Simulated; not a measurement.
Starting geometry of a relaxation: [ZrF2(CH3)]+, start shape: T-shaped, trans F/F.

```xyz
7

Zr    -1.5462     0.0000     0.0000
F     -1.5462     0.0000     2.2487
F     -1.5462     0.0000    -2.2487
C      0.8867     0.0000     0.0000
H      1.2506     0.0000     1.0275
H      1.2506    -0.8898    -0.5137
H      1.2506     0.8898    -0.5137
```
Charge +1, spin multiplicity 1.

Method: PBE0-D3(BJ)/def2-TZVP with def2 ECPs, restricted as run.

After 11 energy evaluations the energy has fallen by 87.2 kcal/mol and the intended bonds are there, in a shape that is trigonal planar. The end point (Cs): saddle of order 2, 147i, 52i cm⁻¹. The lowest imaginary mode moves mainly H5, H6, H7, C4, F3. The symmetry of the start probably held the run here.
Pushed off the saddle, the structure relaxes by a further 6.36 kcal/mol and now the bonds are those of the previous point, in a shape that is pyramidal, angles summing to 319° (now against before: sorted bond angles differing by up to 18°; F–Zr–C–H torsions 58/61/177° against 0/58/122/180°). The end point (Cs): minimum.

Final geometry:
```xyz
7

Zr    -1.1613    -0.4618     0.1200
F     -1.8228     0.7131     1.3741
F     -1.7826    -0.0379    -1.5607
C      0.9121     0.0005     0.0299
H      1.3830    -0.1707     1.0078
H      1.4064    -0.6157    -0.7338
H      1.0651     1.0540    -0.2372
```

Bonds are judged by distance (1.2 times the sum of covalent radii, 1.32 for bridging hydrogen, 1.5 where pieces are held stiffly; atoms across a flat four-ring of two O, N, S or halogen bridges, and doubly bridged s-block atoms, are not joined).
